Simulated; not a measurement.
Output of an unnamed-code run (abridged):

```
WARN the atoms were moved onto the symmetric positions of the space group found under crystal.symmetry.tolerance 1.0e-5 (fractional …
WARN dft: RAYON_NUM_THREADS=1 ignored (pool sized by the plan → 1); use --threads N
Pseudopotentials: kind: paw
Pseudopotential: Cr, paw, valence charge 14
Pseudopotential: As, paw, valence charge 15
Crystal: 4 atoms, lattice volume = 66.892 Å³
Basis set: ecut = 420 eV, 1291 PW (Γ), exchange–correlation on 50×50×80 points (8 copies of the dense FFT grid, shifted against one another)
Bands: 39, of which v1, the nominal top of the filled ones, is band 29 counted from 1 (28 counted from 0)
Symmetry: 24 space group operations
Space group: P63/mmc (ITA 194), of the structure as read, at distance tolerance 4.1e-5 Å
Magnetic group: BNS 194.263 (UNI 1493), of the structure as read, at distance tolerance 4.1e-5 Å
k-points: 24 of 196
PAW frozen core: Cr, regenerated for the run's functional, and the local potential with it
PAW frozen core: As, regenerated for the run's functional, and the local potential with it
Initial density: superposition of atomic densities (chi_scale 0.1, normalization cell)
Starting moments: Σ|m| = 6 μB on 2 of 4 sites
Initial wavefunctions: pseudopotential atomic-orbital guess
Eigensolver: davidson
Functional: x = pbesol(κ = 0.804, μ = 0.12345679012345678), c = pbesol(β = 0.046)
SCF iter   1: F=—  HF=-16327.255853 eV  |F-HF|=—  |Δ(HF+E_count)|=         —  Δρ=1.00e-1 (↑1.00e-1 ↓3.70e-2)  dr2=1.23e1  dr2_m=9.40e-1  M=4.082 μB ∫|m|=4.412 μB  β_m=0.30  ethr=3.10e-3  ⟨swp⟩=5.2  Hψ=6173  notcnv=0
Mixer restart at iter 1: flushing history
all-band conjugate gradients solve this SCF's bands
preconditioner: auto → Kerker (q_TF=auto, 2.664 Å⁻¹)
spin=Collinear: Kerker preconditioning applied to the charge; magnetization (m = ρ↑ − ρ↓) channel mixes plain (no charge-response kernel on spin).
SCF iter   2: F=—  HF=-16325.368320 eV  |F-HF|=—  |Δ(HF+E_count)|=    1.89e0  Δρ=3.32e-2 (↑3.32e-2 ↓2.84e-2)  dr2=2.75e0  dr2_m=9.00e-2  M=4.618 μB ∫|m|=5.095 μB  β_m=0.39  ethr=3.10e-3  ⟨swp⟩=2.9  Hψ=4055  notcnv=0  defer=136
   [... lines left out ...]
SCF iter  10: F=—  HF=-16324.792002 eV  |F-HF|=—  |Δ(HF+E_count)|=   7.42e-6  Δρ=5.35e-5 (↑5.35e-5 ↓2.90e-5)  dr2=3.98e-6  dr2_m=2.35e-7  M=5.408 μB ∫|m|=6.162 μB  β_m=0.85  ethr=5.25e-8  ⟨swp⟩=2.0  Hψ=3084  notcnv=0  defer=131
SCF iter  11: F=—  HF=-16324.792002 eV  |F-HF|=—  |Δ(HF+E_count)|=   8.26e-7  Δρ=1.14e-5 (↑1.14e-5 ↓9.13e-6)  dr2=3.57e-7  dr2_m=4.37e-9  M=5.407 μB ∫|m|=6.162 μB  β_m=0.92  ethr=6.86e-9  ⟨swp⟩=2.9  Hψ=3162  notcnv=0  defer=131
SCF iter  12: F=—  HF=-16324.792002 eV  |F-HF|=—  |Δ(HF+E_count)|=   1.16e-9  Δρ=3.18e-6 (↑3.18e-6 ↓2.60e-6)  dr2=2.87e-8  dr2_m=1.66e-10  M=5.407 μB ∫|m|=6.162 μB  β_m=0.96  ethr=6.15e-10  ⟨swp⟩=2.0  Hψ=2810  notcnv=0  defer=131
SCF iter  13: F=-16324.792002 eV  HF=-16324.792002 eV  |F-HF|=1.14e-9  |Δ(HF+E_count)|=   3.90e-9  Δρ=8.13e-7 (↑8.13e-7 ↓5.03e-7)  dr2=1.41e-9  dr2_m=2.37e-11  M=5.407 μB ∫|m|=6.162 μB  ethr=4.96e-11  ⟨swp⟩=7.4  Hψ=6969  notcnv=0
SCF 1 converged in 13 iterations: F = -16324.792002 eV  dr2 = 1.41e-9
WARN: an SCF from antiferromagnetic starting moments (-3.00, 3.00, 0.00, 0.00 Bohr magnetons, atom by atom) was not made, by what the run has read of turns of …
SCF converged after 13 iterations
Magnetization: 5.4074 μB (31.7037 up, 26.2963 down)
Absolute magnetization: 6.1495 μB (∫|ρ↑−ρ↓|, with the PAW one-centre terms)
Spin contamination: 0.1799 ħ² per cell (⟨S²⟩ above its minimum at these occupations)
Per-site moments (μB) at R_I (Å): [(2.6220929693962516, 1.0548739300110885), (2.622092969396251, 1.0548739300110885), (-0.14637094143260368, 1.0548739300110885), (-0.1463709414326036, 1.0548739300110888)]
Free energy (F): -16324.792002 eV
Harris-Foulkes:  -16324.792002 eV  (|F-HF|=1.14e-9)
Internal energy: -16324.789163 eV  (E = F + TS)
E sigma→0 (E₀):  -16324.790582 eV
Entropy (-TS):   -0.002838 eV (-0.710 meV/atom)
Fermi energy:    13.451953 eV
--- Per-component energies (eV) ---
  E_band       = -820.287165
  E_kinetic    = 891.608106
  E_local      = -5993.293676  (includes V_loc(G=0)·N_el)
  E_nonlocal   = -1167.309581
  E_hartree    = 2993.080902
  E_xc         = -432.684212
  E_vxc        = -511.162384  (∫ρ·V_xc dr)
  E_paw        = -5927.837349  (= ΣΔE_a)
  E_vpaw       = -26.290283  (= ΣTr[D̂ρ^β])
  E_aug_tail   = 0.000747  (compensation charges beyond the density's cutoff)
  E_ewald      = -6690.606957
  E_core_change = 2.252856  (= ΣΔE_core)
  E_smearing   = -0.002838  (= −TS)
  E_closure    = -0.000000  (closes the sum)
  Σ components = -16324.792002   (vs F -16324.792002, Δ=0.00e0)
   [... lines left out ...]
--- Stress (GPa, compression-positive) ---
       -5.048636      -0.000000       0.000000
       -0.000000      -5.048636      -0.000000
        0.000000      -0.000000     -10.925503
  P = ⅓ Tr σ = -7.0076 GPa (-70.076 kbar)
  The stress holds the Pulay correction. Without it, at fixed plane waves, as pw.x and ABINIT print it: P = -7.0510 GPa
--- Band table (eV; the first three rows and the last of 48) ---
  k-point 0 ↑: bands = ["-59.0504", "-59.0406", "-30.5708", "-30.5435", "-30.5435", "-30.5326", "-30.5326", "-30.4593", "-22.1104", "-22.1104", "-22.1038", "-22.1038", "-22.1001", "-22.1001", "-22.0977", "-22.0977", "-22.0964", "-22.0944", "0.2797", [...]
  k-point 1 ↑: bands = ["-59.0490", "-59.0421", "-30.5546", "-30.5419", "-30.5419", "-30.5342", "-30.5342", "-30.4757", "-22.1094", "-22.1094", "-22.1048", "-22.1048", "-22.0998", "-22.0998", "-22.0980", "-22.0980", "-22.0961", "-22.0947", "0.5070", [...]
  k-point 2 ↑: bands = ["-59.0455", "-59.0455", "-30.5380", "-30.5380", "-30.5380", "-30.5380", "-30.5153", "-30.5153", "-22.1071", "-22.1071", "-22.1071", "-22.1071", "-22.0989", "-22.0989", "-22.0989", "-22.0989", "-22.0954", "-22.0954", "1.1497", [...]
  k-point 23 ↓: bands = ["-56.2762", "-56.2762", "-27.9161", "-27.9161", "-27.7638", "-27.7638", "-27.7581", "-27.7581", "-22.1373", "-22.1373", "-22.1363", "-22.1363", "-22.1292", "-22.1292", "-22.1279", "-22.1279", "-22.1260", "-22.1260", [...]
```

The structure:

```
CELL_PARAMETERS angstrom
      3.60838     0.00000     0.00000
     -1.80419     3.12495     0.00000
      0.00000     0.00000     5.93228
ATOMIC_POSITIONS crystal
  Cr 0.00000 0.00000 0.00000
  Cr 0.00000 0.00000 0.50000
  As 0.33333 0.66667 0.25000
  As 0.66667 0.33333 0.75000
```
Moments meant for the start (each program seeds them in its own way; μB, in the order of the atoms Cr Cr As As): 3.0 3.0 0.0 0.0.

### Question
Write an input that gives this output.

### Answer
Other spellings and defaults could give the same log, and not every line can be read from it. The input that was run (DFT, PBEsol, plane waves, default PAW files made with PBE):

Input for the unnamed code:
```yaml
crystal:
  lattice:
    - [3.608379, 0.000000, 0.000000]
    - [-1.804190, 3.124948, 0.000000]
    - [0.000000, 0.000000, 5.932281]
  atoms:
    - { symbol: Cr, position_ang: [0.000000, 0.000000, 0.000000], spin: 3.0 }
    - { symbol: Cr, position_ang: [0.000000, 0.000000, 2.966140], spin: 3.0 }
    - { symbol: As, position_ang: [-0.000002, 2.083300, 1.483070] }
    - { symbol: As, position_ang: [1.804191, 1.041648, 4.449211] }
basis:
  ecutwfc: 420.0
kpoints:
  mp_grid:
    grid: [7, 7, 4]
hamiltonian:
  xc: pbesol
  pseudopotentials:
    kind: paw
magnetization:
  spin_polarized: true
scf:
  occupations:
    method: gaussian
    width: 0.05
output:
  forces: true
  eigenvalues: true
  stress: true
```

The starting cell comes from a database of computed structures (which also holds hypothetical and non-ambient phases and stackings), without a prior relaxation at this level. Its lattice was rescaled by a random factor within 2.5 % of one. The magnetic order is the one reached from the typed start; others were not searched systematically. The program warned that, by what it read of turns of the moments, another magnetic order lies lower. With a pressure of about -7 GPa the cell is away from its equilibrium volume at this level. The unnamed code's pressure includes its estimate of the finite-basis (Pulay) stress.

The unnamed code is a quantum-chemistry and plane-wave program.
